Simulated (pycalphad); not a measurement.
An equivalent pycalphad script:

```python
from pycalphad import Database, equilibrium, calculate, variables as v
import numpy as np
db = Database('COST507.tdb')
comps = ['AL', 'W', 'VA']
phases = ['AL12W', 'AL2W', 'AL4W', 'AL5W', 'AL77W23', 'AL7W3', 'BCC_A2', 'FCC_A1', 'LIQUID']
eq = equilibrium(db, comps, phases, {v.X('W'): 0.69, v.T: np.arange(3050, 499, -75), v.P: 101325, v.N: 1}, output=['HM', 'SM'])
```

CALPHAD calculation (pycalphad, COST 507 light-alloy database (1999)), 1 atm. No gas phase is included, though pure Al would boil below 2777 °C. The data set is of 1999 and partly superseded. Amounts are mole fractions of atoms. Diffusion is slow at the low end, where real alloys seldom reach equilibrium.

Results at three of the temperatures:

```
T = 2150.00 K, P = 101325 Pa, N = 1 mol of atoms
G = -137917 J/mol, H = 56543 J/mol, S = 90.45 J/(mol K)  (SER reference)
chemical potentials (J/mol): Al -146604, W -134014
phase             fraction      x(Al)       x(W)
BCC_A2              0.6452     0.0784     0.9216
LIQUID              0.3548     0.7312     0.2688
```

```
T = 1550.00 K, P = 101325 Pa, N = 1 mol of atoms
G = -87020 J/mol, H = 31510 J/mol, S = 76.47 J/(mol K)  (SER reference)
chemical potentials (J/mol): Al -90587, W -85417
phase             fraction      x(Al)       x(W)
BCC_A2              0.7608     0.1559     0.8441
AL4W                0.2392     0.8000     0.2000
```

```
T = 650.00 K, P = 101325 Pa, N = 1 mol of atoms
G = -28302 J/mol, H = 4765 J/mol, S = 50.87 J/(mol K)  (SER reference)
chemical potentials (J/mol): Al -35123, W -25237
phase             fraction      x(Al)       x(W)
BCC_A2              0.6436     0.0387     0.9613
AL4W                0.3564     0.8000     0.2000
```

Changes of the phase set, refined by bisection:

| T (°C) | phases above | phases below |
|---|---|---|
| 1652.5 | bcc + liquid | AL2W + bcc |
| 1329.5 | AL2W + bcc | AL7W3 + bcc |
| 1306.9 | AL7W3 + bcc | AL77W23 + bcc |
| 1297.9 | AL77W23 + bcc | AL4W + bcc |

Database names, with the compositions (at.%) that they take in these runs: AL2W: Al 67 W 33; AL4W: Al 80 W 20. BCC_A2 is bcc.
